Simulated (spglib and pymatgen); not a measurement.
# GdAl$_{3}$Pd$_{2}$: a form to analyse

Input:

```cif
data_Al3GdPd2
_chemical_formula_sum 'Gd1 Al3 Pd2'
_space_group_name_H-M_alt 'P 1'
_space_group_IT_number 1
_cell_length_a 5.39787
_cell_length_b 5.39787
_cell_length_c 4.19298
_cell_angle_alpha 90.000
_cell_angle_beta 90.000
_cell_angle_gamma 120.000
loop_
_space_group_symop_operation_xyz
  'x, y, z'
loop_
_atom_site_label
_atom_site_type_symbol
_atom_site_fract_x
_atom_site_fract_y
_atom_site_fract_z
_atom_site_occupancy
Gd1 Gd 0.00000 0.00000 0.00000 1
Al1 Al 0.50000 0.00000 0.50000 1
Al2 Al 0.50000 0.50000 0.50000 1
Al3 Al 0.00000 0.50000 0.50000 1
Pd1 Pd 0.66667 0.33333 0.00000 1
Pd2 Pd 0.33333 0.66667 0.00000 1
```

**Question.** What is the symmetry of this crystal? Give space group, standard cell and sites.

**Answer.** Hexagonal, point group 6/mmm, Pearson symbol hP6; the primitive cell holds 6 atoms. Sites, in one of the equivalent choices of origin:

Space group P6/mmm (No. 191); a = b = 5.398 Å, c = 4.193 Å, α = β = 90.00°, γ = 120.00°

```json
[
 {"atom": "Gd", "site": "1a", "symmetry": "6/mmm", "x": "0.0000", "y": "0.0000", "z": "0.0000"},
 {"atom": "Al", "site": "3g", "symmetry": "mmm", "x": "0.5000", "y": "0.5000", "z": "0.5000"},
 {"atom": "Pd", "site": "2c", "symmetry": "-6m2", "x": "0.3333", "y": "0.6667", "z": "0.0000"}
]
```

The structure is the DFT-relaxed one (GGA, GGA+U or r2SCAN) of Materials Project entry mp-22505. (spglib and pymatgen; tolerance 0.01 Å.)
